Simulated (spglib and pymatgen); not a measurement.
Space group P2₁2₁2₁ (No. 19); a = 6.397 Å, b = 6.742 Å, c = 17.842 Å, α = β = γ = 90.00°

```
atom  site  symmetry       x       y       z
----  ----  --------  ------  ------  ------
Cs      4a         1  0.0026  0.0073  0.0321
Tb      4a         1  0.2925  0.4820  0.2282
Si      4a         1  0.2101  0.0165  0.3332
S       4a         1  0.0543  0.5121  0.0958
S       4a         1  0.1104  0.0697  0.2206
S       4a         1  0.4301  0.2497  0.3534
S       4a         1  0.6031  0.2540  0.1547
```

### Question
Generate every atomic position in the conventional cell.

### Answer
28 atoms, in fractional coordinates:

| atom | x | y | z |
|---|---|---|---|
| Cs | 0.0026 | 0.0073 | 0.0321 |
| Cs | 0.4974 | 0.9927 | 0.5321 |
| Cs | 0.5026 | 0.4927 | 0.9679 |
| Cs | 0.9974 | 0.5073 | 0.4679 |
| Tb | 0.2075 | 0.5180 | 0.7282 |
| Tb | 0.2925 | 0.4820 | 0.2282 |
| Tb | 0.7075 | 0.9820 | 0.2718 |
| Tb | 0.7925 | 0.0180 | 0.7718 |
| Si | 0.2101 | 0.0165 | 0.3333 |
| Si | 0.2899 | 0.9835 | 0.8333 |
| Si | 0.7101 | 0.4835 | 0.6667 |
| Si | 0.7899 | 0.5165 | 0.1667 |
| S | 0.0543 | 0.5121 | 0.0958 |
| S | 0.4457 | 0.4879 | 0.5958 |
| S | 0.5543 | 0.9879 | 0.9042 |
| S | 0.9457 | 0.0121 | 0.4042 |
| S | 0.1104 | 0.0697 | 0.2206 |
| S | 0.3896 | 0.9303 | 0.7206 |
| S | 0.6104 | 0.4303 | 0.7794 |
| S | 0.8896 | 0.5697 | 0.2794 |
| S | 0.0699 | 0.7503 | 0.8534 |
| S | 0.4301 | 0.2497 | 0.3534 |
| S | 0.5699 | 0.7497 | 0.1466 |
| S | 0.9301 | 0.2503 | 0.6466 |
| S | 0.1031 | 0.2460 | 0.8453 |
| S | 0.3969 | 0.7540 | 0.3453 |
| S | 0.6031 | 0.2540 | 0.1547 |
| S | 0.8969 | 0.7460 | 0.6547 |

Coordinates from mp-1194142 of the Materials Project (computed, not measured). Analysis: spglib and pymatgen, 0.01 Å.
